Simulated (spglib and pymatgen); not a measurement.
# Y2Ni12As7 structure problem

A powder of Y2Ni12As7 is hexagonal.

Simulated powder pattern, Cu Kα1, λ = 1.54056 Å (kinematic, ideal powder, no thermal factors, no anomalous dispersion; the 18 strongest lines at most, above 1 %, up to 2θ = 90°):

```tsv
2θ (°)	I/Imax (%)
32.17	8.0
33.15	8.5
37.60	100
40.11	8.6
40.88	15
44.72	12
45.43	8.0
46.87	35
47.51	31
48.98	6.7
50.99	8.1
51.67	25
54.89	17
67.29	6.5
72.81	18
81.77	9.5
81.89	7.8
88.14	8.0
```

Q: What lattice and cell parameters give these lines?

A: Centring P, a = 9.3526 Å, b = 9.3526 Å, c = 3.8242 Å, α = 90.00°, β = 90.00°, γ = 120.00°. Lines: 32.17° (2 0 -2 1), 33.15° (3 0 -3 0), 37.60° (1 2 -3 1)+(2 1 -3 1), 40.11° (3 1 -4 0)+(1 3 -4 0), 40.88° (3 0 -3 1), 44.72° (4 0 -4 0), 45.43° (2 2 -4 1), 46.87° (3 1 -4 1)+(1 3 -4 1), 47.51° (0002), 48.98° (2 3 -5 0)+(3 2 -5 0), 50.99° (4 0 -4 1), 51.67° (4 1 -5 0)+(1 4 -5 0), 54.89° (2 3 -5 1)+(3 2 -5 1), 67.29° (4 0 -4 2), 72.81° (4 1 -5 2)+(1 4 -5 2), 81.77° (1 2 -3 3)+(2 1 -3 3), 81.89° (1 6 -7 1)+(6 1 -7 1), 88.14° (3 5 -8 1)+(7 0 -7 1). The structure behind the pattern has space group P-6 (No. 174); the lines alone need not fix it.

Structure: Materials Project mp-1191314, relaxed with DFT. Worked out with spglib and pymatgen to 0.01 Å.
